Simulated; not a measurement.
# Direct or indirect: KF (Fm-3m)

```yaml
crystal:
  lattice:
    - [0.00000, 2.67185, 2.67185]
    - [2.67185, 0.00000, 2.67185]
    - [2.67185, 2.67185, 0.00000]
  atoms:
    - { symbol: K, position: [0.00000, 0.00000, 0.00000] }
    - { symbol: F, position: [0.50000, 0.50000, 0.50000] }
```

Method: PBE, independent particles, without spin-orbit coupling, line width 0.1 eV (Gaussian). The band structure gives a fundamental gap of 6.18 eV. The spectrum of vertical transitions near the edge:

```tsv
E (eV)	Im ε, E ∥ xyz
5.70	0.00
5.82	0.00
5.94	0.00
6.06	0.00
6.18	0.06
6.30	0.17
6.42	0.24
6.54	0.29
6.66	0.33
6.78	0.37
6.90	0.39
7.02	0.42
7.14	0.44
7.26	0.46
7.38	0.48
```

Task: Is the gap direct or indirect, and about where do vertical transitions set in?

Result: Direct: the band path has its least direct gap at the fundamental one, 6.18 eV, and the curves rise from there. Lines are broadened by 0.1 eV, which spreads the edge.

Run times and hardware (PBE, KF, 2 atoms, k-mesh 7×7×7, cutoff 420 eV), all on 4 threads of Intel Xeon Platinum 8375C at 2.90GHz (Ice Lake), shared host:

| run | dense mesh | wall time |
| --- | --- | --- |
| SCF and bands | – | 0.52 s |
| SCF and optical response | 8×8×8 | 2.4 s |

[Logs are printed without paths, hosts, clocks, repeated set-up lines and the standing remarks that a program may print on its own settings, such as how far it seeks lower states.]
